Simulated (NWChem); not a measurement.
Isomers of CH$_{5}$FO$_{2}$Si, each optimised at PBE0/def2-SVP with NWChem, gas phase unless a solvent is named. Flexible species stand in one conformer each, which need not be the lowest.  Relative energies count from the lowest isomer at each level and are electronic, without zero-point energy, on those geometries.

A: C[Si](O)(O)F
B: [SiH](F)(OC)O
C: OC[Si@H](O)F
D: O[SiH](O)CF

Q: Rank them by relative energy, PBE0/def2-TZVP (kcal/mol), lowest first.

A: A (0.0), B (25.7), C (55.9), D (66.5)
